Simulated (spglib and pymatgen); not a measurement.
# PmSm in P-6m2

```cif
data_PmSm
_chemical_formula_sum 'Pm1 Sm1'
_space_group_name_H-M_alt 'P-6m2'
_space_group_IT_number 187
_space_group_name_Hall 'P -6 2'
_cell_length_a 3.71735
_cell_length_b 3.71735
_cell_length_c 5.81846
_cell_angle_alpha 90.000
_cell_angle_beta 90.000
_cell_angle_gamma 120.000
loop_
_atom_site_label
_atom_site_type_symbol
_atom_site_symmetry_multiplicity
_atom_site_Wyckoff_symbol
_atom_site_fract_x
_atom_site_fract_y
_atom_site_fract_z
_atom_site_occupancy
Pm1 Pm 1 f 0.66667 0.33333 0.50000 1
Sm1 Sm 1 c 0.33333 0.66667 0.00000 1
```

Q: Decompose the zone-centre vibrations into irreducible representations and say which are IR or Raman active.

A: Point group -6m2, 2 atoms in the primitive cell, 6 modes. Γ = 2E' + 2A2''. Acoustic: E' + A2''. IR active: E' + A2''. Raman active: E'. Silent: none. (Labels as in phonopy's character tables, standard setting.)

Coordinates from mp-1186634 of the Materials Project (computed, not measured). Worked out with spglib and pymatgen to 0.01 Å.
